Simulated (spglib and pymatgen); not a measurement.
Fe₃(PO₅)₂: a form to analyse

This cell was written in a non-standard basis with a shifted origin.

```cif
data_Fe6O20P4
_chemical_formula_sum 'Fe6 O20 P4'
_space_group_name_H-M_alt 'P 1'
_space_group_IT_number 1
_cell_length_a 7.48049
_cell_length_b 10.57834
_cell_length_c 10.52749
_cell_angle_alpha 103.329
_cell_angle_beta 135.281
_cell_angle_gamma 111.652
loop_
_space_group_symop_operation_xyz
  'x, y, z'
loop_
_atom_site_label
_atom_site_type_symbol
_atom_site_fract_x
_atom_site_fract_y
_atom_site_fract_z
_atom_site_occupancy
Fe1 Fe 0.93889 0.46040 0.43613 1
Fe2 Fe 0.02209 0.51600 0.99173 1
Fe3 Fe 0.98849 0.96040 0.98573 1
Fe4 Fe 0.00529 0.23820 0.98873 1
Fe5 Fe 0.50529 0.73820 0.98873 1
Fe6 Fe 0.07169 0.01600 0.54133 1
O1 O 0.10449 0.91470 0.67833 1
O2 O 0.94119 0.29670 0.31293 1
O3 O 0.97709 0.82030 0.30983 1
O4 O 0.58679 0.92970 0.67883 1
O5 O 0.42379 0.54670 0.29863 1
O6 O 0.01149 0.15610 0.14563 1
O7 O 0.57829 0.41470 0.65213 1
O8 O 0.99909 0.32030 0.83183 1
O9 O 0.06939 0.17970 0.66453 1
O10 O 0.65529 0.24090 0.84693 1
O11 O 0.03349 0.65610 0.66763 1
O12 O 0.10079 0.67970 0.19593 1
O13 O 0.90979 0.79670 0.78153 1
O14 O 0.90609 0.56170 0.29913 1
O15 O 0.56629 0.73550 0.84153 1
O16 O 0.08959 0.42970 0.68163 1
O17 O 0.35529 0.23550 0.13053 1
O18 O 0.44429 0.74090 0.13593 1
O19 O 0.92099 0.04670 0.29583 1
O20 O 0.43229 0.06170 0.32533 1
P1 P 0.88849 0.24010 0.61793 1
P2 P 0.12209 0.23630 0.35953 1
P3 P 0.87669 0.73630 0.61413 1
P4 P 0.13389 0.74010 0.36333 1
```

Task: Determine the space group and list the independent atoms.

Result: Monoclinic, point group 2/m, Pearson symbol mP30; the primitive cell holds 30 atoms. Sites, in one of the equivalent choices of origin:

Space group P2₁/c (No. 14); a = 7.480 Å, b = 7.407 Å, c = 7.389 Å, α = γ = 90.00°, β = 118.96°

| atom | site | symmetry | x | y | z |
|---|---|---|---|---|---|
| Fe | 2a | -1 | 0.0000 | 0.0000 | 0.0000 |
| Fe | 4e | 1 | 0.2640 | 0.2748 | 0.2778 |
| P | 4e | 1 | 0.7479 | 0.3727 | 0.0019 |
| O | 4e | 1 | 0.8001 | 0.4986 | 0.1915 |
| O | 4e | 1 | 0.2669 | 0.5131 | 0.1765 |
| O | 4e | 1 | 0.0686 | 0.7390 | 0.4179 |
| O | 4e | 1 | 0.5532 | 0.2343 | 0.4415 |
| O | 4e | 1 | 0.2109 | 0.1445 | 0.0027 |

Structure: Materials Project mp-1194229, relaxed with DFT. (spglib and pymatgen; tolerance 0.01 Å.)
